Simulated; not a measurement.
TiAl₃: cubic, a = 6.3425 Å, b = 6.3425 Å, c = 6.3425 Å, α = 90.00°, β = 90.00°, γ = 90.00°.

Question: Give the spacings of the planes (-1 2 2) and (-1 2 0) and the angle between them.

Answer: d(-1 2 2) = 2.114 Å, d(-1 2 0) = 2.836 Å, angle between normals 41.8°; both lie in the zone [-2 -1 0].

Question: Give the spacings of the planes (021) and (0 3 -1) and the angle between them.

Answer: d(021) = 2.836 Å, d(0 3 -1) = 2.006 Å, angle between normals 45.0°; both lie in the zone [-1 0 0].

Question: Give the spacings of the planes (011) and (3 -2 1) and the angle between them.

Answer: d(011) = 4.485 Å, d(3 -2 1) = 1.695 Å, angle between normals 100.9°; both lie in the zone [1 1 -1].

The structure was relaxed: r2SCAN, not spin-polarised, no dispersion term. These elements were put into this structure type; it need not be a real phase. Analysis: spglib and pymatgen, 0.01 Å.
